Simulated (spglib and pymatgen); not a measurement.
An unreduced description of a crystal follows.

```xyz
12
Lattice="0.0000 0.0000 -5.4085 0.0000 17.0728 5.4085 3.6685 0.0000 0.0000" Properties=species:S:1:pos:R:3 pbc="T T T"
Ho     1.1774     5.8425     0.7302
Ho     1.1774     2.7120    -1.9741
Ho     1.1774     8.1552    -1.9741
Ho     3.0116    11.2484     3.4345
Ho     3.0116    14.3789     0.7302
Ho     3.0116     8.9357     0.7302
Ho     3.0116    16.6916     3.4345
Ho     1.1774     0.3993    -4.6783
Mg     1.1774    11.6790     0.7302
Mg     3.0116     5.4119    -1.9741
Mg     1.1774    13.9483     3.4345
Mg     3.0116     3.1426     0.7302
```

**Question.** Determine the space group and list the independent atoms.

**Answer.** Orthorhombic, point group mmm, Pearson symbol oS12; the primitive cell holds 6 atoms. Sites, in one of the equivalent choices of origin:

Space group Cmcm (No. 63); a = 3.6685 Å, b = 17.0728 Å, c = 5.4085 Å, α = β = γ = 90.00°

| atom | site | symmetry | x | y | z |
|---|---|---|---|---|---|
| Ho | 4c | m2m | 0.0000 | 0.0917 | 0.7500 |
| Ho | 4c | m2m | 0.0000 | 0.2271 | 0.2500 |
| Mg | 4c | m2m | 0.0000 | 0.5665 | 0.2500 |

Coordinates from mp-863701 of the Materials Project (computed, not measured). (spglib and pymatgen; tolerance 0.01 Å.)
